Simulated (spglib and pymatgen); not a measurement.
Consider the following.

```
SmHSO5
1.0
    4.49365     0.00000     0.00000
    0.00000    12.34664     0.00000
   -2.54945     0.00000     6.57263
Sm H S O
4 4 4 20
Direct
  0.66040   0.56320   0.80210
  0.33960   0.43680   0.19790
  0.33960   0.06320   0.69790
  0.66040   0.93680   0.30210
  0.71190   0.34220   0.98410
  0.28810   0.65780   0.01590
  0.28810   0.84220   0.51590
  0.71190   0.15780   0.48410
  0.90450   0.85350   0.88600
  0.09550   0.14650   0.11400
  0.09550   0.35350   0.61400
  0.90450   0.64650   0.38600
  0.26160   0.58520   0.95460
  0.73840   0.41480   0.04540
  0.73840   0.08520   0.54540
  0.26160   0.91480   0.45460
  0.96520   0.90170   0.71050
  0.03480   0.09830   0.28950
  0.03480   0.40170   0.78950
  0.96520   0.59830   0.21050
  0.71900   0.75260   0.82180
  0.28100   0.24740   0.17820
  0.28100   0.25260   0.67820
  0.71900   0.74740   0.32180
  0.70390   0.93350   0.95220
  0.29610   0.06650   0.04780
  0.29610   0.43350   0.54780
  0.70390   0.56650   0.45220
  0.20300   0.83190   0.05650
  0.79700   0.16810   0.94350
  0.79700   0.33190   0.44350
  0.20300   0.66810   0.55650
```

Task: Find the space group, the conventional cell and the occupied Wyckoff positions.

Result: Monoclinic, point group 2/m, Pearson symbol mP32; the primitive cell holds 32 atoms. Sites, in one of the equivalent choices of origin:

Space group P2₁/c (No. 14); a = 4.4936 Å, b = 12.3466 Å, c = 7.0498 Å, α = γ = 90.00°, β = 111.20°

```csv
atom,site,symmetry,x,y,z
Sm,4e,1,0.3396,0.4368,0.1979
H,4e,1,0.2881,0.6578,0.0159
S,4e,1,0.0955,0.1465,0.1140
O,4e,1,0.7384,0.4148,0.0454
O,4e,1,0.0348,0.0983,0.2895
O,4e,1,0.2810,0.2474,0.1782
O,4e,1,0.2961,0.0665,0.0478
O,4e,1,0.2030,0.8319,0.0565
```

Coordinates from mp-1005754 of the Materials Project (computed, not measured). By spglib and pymatgen, symprec 0.01 Å.
